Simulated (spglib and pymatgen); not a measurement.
Space group Pnma (No. 62); a = 13.768 Å, b = 4.469 Å, c = 16.216 Å, α = β = γ = 90.00°

```tsv
atom	site	symmetry	x	y	z
Ba	4c	.m.	0.2387	0.2500	0.6695
Ho	4c	.m.	0.0809	0.2500	0.4032
Ho	4c	.m.	0.0589	0.2500	0.8902
Te	4c	.m.	0.0274	0.7500	0.2843
Te	4c	.m.	0.3740	0.2500	0.0281
Te	4c	.m.	0.2957	0.2500	0.3407
Te	4c	.m.	0.0894	0.2500	0.0757
```

Task: List all atoms of the conventional cell.

Result: 28 atoms, in fractional coordinates:

| atom | x | y | z |
|---|---|---|---|
| Ba | 0.2387 | 0.2500 | 0.6695 |
| Ba | 0.2613 | 0.7500 | 0.1695 |
| Ba | 0.7387 | 0.2500 | 0.8305 |
| Ba | 0.7613 | 0.7500 | 0.3305 |
| Ho | 0.0809 | 0.2500 | 0.4032 |
| Ho | 0.4191 | 0.7500 | 0.9032 |
| Ho | 0.5809 | 0.2500 | 0.0968 |
| Ho | 0.9191 | 0.7500 | 0.5968 |
| Ho | 0.0589 | 0.2500 | 0.8902 |
| Ho | 0.4411 | 0.7500 | 0.3902 |
| Ho | 0.5589 | 0.2500 | 0.6098 |
| Ho | 0.9411 | 0.7500 | 0.1098 |
| Te | 0.0274 | 0.7500 | 0.2843 |
| Te | 0.4726 | 0.2500 | 0.7843 |
| Te | 0.5274 | 0.7500 | 0.2157 |
| Te | 0.9726 | 0.2500 | 0.7157 |
| Te | 0.1260 | 0.7500 | 0.5281 |
| Te | 0.3740 | 0.2500 | 0.0281 |
| Te | 0.6260 | 0.7500 | 0.9719 |
| Te | 0.8740 | 0.2500 | 0.4719 |
| Te | 0.2043 | 0.7500 | 0.8407 |
| Te | 0.2957 | 0.2500 | 0.3407 |
| Te | 0.7043 | 0.7500 | 0.6593 |
| Te | 0.7957 | 0.2500 | 0.1593 |
| Te | 0.0894 | 0.2500 | 0.0757 |
| Te | 0.4106 | 0.7500 | 0.5757 |
| Te | 0.5894 | 0.2500 | 0.4243 |
| Te | 0.9106 | 0.7500 | 0.9243 |

Coordinates from mp-17273 of the Materials Project (computed, not measured). By spglib and pymatgen, symprec 0.01 Å.
